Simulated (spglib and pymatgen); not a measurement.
Film: LaPdPb, P-62m (No. 189), a = b = 7.8559 Å, c = 4.2189 Å, α = β = 90.00°, γ = 120.00°.

Substrate: CaF2, Fm-3m (No. 225), a = b = c = 5.5160 Å, α = β = γ = 90.00°; face (111).

Q: Find a small coincidence cell for low-index faces of LaPdPb on CaF2 (111), and its misfit.

A: This is not unique; one that fits is lattice matching after Zur and McGill, cells up to 250 Å², about 3 % in length and 1 % in angle, strain as put on the film; geometry alone, chemistry at the interface ignored.

| film face | film meshes | substrate meshes | area (Å²) | side 1 (Å) | side 2 (Å) | angle (°) | strain 1 (%) | strain 2 (%) |
|---|---|---|---|---|---|---|---|---|
| (001) | 1 | 4 | 52.7 | 7.80 | 7.80 | 60.0 | -0.7 | -0.7 |
| (100) | none | – | – | – | – | – | – | – |
| (110) | none | – | – | – | – | – | – | – |
| (101) | none | – | – | – | – | – | – | – |

CaF2: The structure is the DFT-relaxed one (GGA, GGA+U or r2SCAN) of Materials Project entry mp-2741.

The structure is the DFT-relaxed one (GGA, GGA+U or r2SCAN) of Materials Project entry mp-1080654. (spglib and pymatgen; tolerance 0.01 Å.)
